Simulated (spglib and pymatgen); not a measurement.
Space group P2₁/c (No. 14); a = 5.659 Å, b = 5.837 Å, c = 9.814 Å, α = γ = 90.00°, β = 124.81°

| atom | site | symmetry | x | y | z |
|---|---|---|---|---|---|
| Li | 2c | -1 | 0.0000 | 0.0000 | 0.5000 |
| La | 4e | 1 | 0.2354 | 0.0522 | 0.2488 |
| Sb | 2b | -1 | 0.5000 | 0.5000 | 0.5000 |
| O | 4e | 1 | 0.3584 | 0.4664 | 0.2605 |
| O | 4e | 1 | 0.7433 | 0.2840 | 0.0547 |
| O | 4e | 1 | 0.1653 | 0.3081 | 0.4516 |

Q: Treat the ions as point charges Li +1, La +3, Sb +5, O -2: what are the Madelung potentials and the lattice sum per formula unit?

A: Ewald energy -353.77 eV per LiLa2SbO6 (-34134 kJ/mol). Potentials: Li (2c) -19.57 V, La (4e) -28.13 V, Sb (2b) -49.70 V, O (4e at 0.358, 0.466, 0.260) 22.66 V, O (4e at 0.743, 0.284, 0.055) 22.41 V, O (4e at 0.165, 0.308, 0.452) 22.61 V (zero of potential: the cell average). This is the point-charge term alone, without repulsion, polarisation or covalency.

Coordinates from mp-6674 of the Materials Project (computed, not measured). (spglib and pymatgen; tolerance 0.01 Å.)
